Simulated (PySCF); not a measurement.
Gas-phase reaction: 2 GeCl3 → 2 GeCl2 + Cl2

Method: PySCF energies plus ideal-gas RRHO corrections (1 bar). † marks an energy on the PBE0/def2-TZVP geometry and frequencies; other levels use their own. MP2 freezes the core. Open shells (unrestricted): GeCl3 (multiplicity 2); the rest are closed-shell singlets. Ge: all electrons, no relativistic terms. GeCl3: computed as isolated molecules; such fragments, hydroxides, amides, oligomers or adducts are transient or little studied in the gas. MP2 isn't extrapolated to the basis-set limit.

MP2/def2-TZVPP† gives ΔH°(298 K) = 206 kJ.

Task: What do PBE/def2-TZVP†, BLYP/def2-TZVP†, PBE/def2-SVP give?

Result: PBE/def2-TZVP†: 147 kJ; BLYP/def2-TZVP†: 104 kJ; PBE/def2-SVP: 169 kJ. For scale, ΔH°(298 K) is 206 kJ at this level, 158 kJ at ωB97M-V/def2-TZVP†, and runs from 34 to 234 kJ over the 19 levels computed.
